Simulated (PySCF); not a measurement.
Gas-phase reaction: In(CH₃)₃ = InH + H₂ + C₃H₆ (propylene)

Energies from PySCF, thermal terms from the rigid-rotor harmonic-oscillator model, ideal gas at 1 bar. † marks an energy on the PBE0/def2-TZVP geometry and frequencies; other levels use their own. MP2 freezes the core. All species are closed-shell singlets. B3LYP is the form with VWN-RPA correlation. In: scalar-relativistic def2 core potential, no spin-orbit coupling. InH: computed as isolated molecules; such fragments, hydroxides, amides, oligomers or adducts are transient or little studied in the gas. MP2 isn't extrapolated to the basis-set limit.

| level | ΔH°(298 K), kJ |
|---|---|
| B3LYP/def2-TZVP† | 106 |
| BLYP/def2-TZVP† | 85 |
| M06-2X/def2-TZVP† | ___ |
| MP2/def2-SVP† | 150 |
| MP2/def2-TZVPP† | ___ |
| PBE/def2-SVP | ___ |

### Question
What belongs in the gaps?

### Answer

- M06-2X/def2-TZVP†, ΔH°(298 K), kJ: 152
- MP2/def2-TZVPP†, ΔH°(298 K), kJ: 175
- PBE/def2-SVP, ΔH°(298 K), kJ: 125
